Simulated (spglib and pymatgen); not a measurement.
```cif
data_Hg2Sm6
_chemical_formula_sum 'Sm6 Hg2'
_space_group_name_H-M_alt 'P63/mmc'
_space_group_IT_number 194
_space_group_name_Hall '-P 6c 2c'
_cell_length_a 6.99910
_cell_length_b 6.99910
_cell_length_c 5.47527
_cell_angle_alpha 90.000
_cell_angle_beta 90.000
_cell_angle_gamma 120.000
loop_
_atom_site_label
_atom_site_type_symbol
_atom_site_symmetry_multiplicity
_atom_site_Wyckoff_symbol
_atom_site_fract_x
_atom_site_fract_y
_atom_site_fract_z
_atom_site_occupancy
Sm1 Sm 6 h 0.17579 0.35158 0.25000 1
Hg1 Hg 2 d 0.66667 0.33333 0.25000 1
```

Describe the stacking of atomic layers parallel to (110) and the surface mesh of an ideal cut.

Surface mesh 5.475 Å × 12.123 Å, angle 90.0°, area 66.38 Å². The stacking repeats (up to a lateral shift) every 3.500 Å. Layers (atoms within 0.1 Å grouped), per mesh:

```csv
layer,height (Å),atoms,gap to next (Å)
1,0.00,Hg2 Sm2,1.65
2,1.65,Sm2,0.19
3,1.85,Sm2,1.65
```

The structure is the DFT-relaxed one (GGA, GGA+U or r2SCAN) of Materials Project entry mp-980429. Worked out with spglib and pymatgen to 0.01 Å.
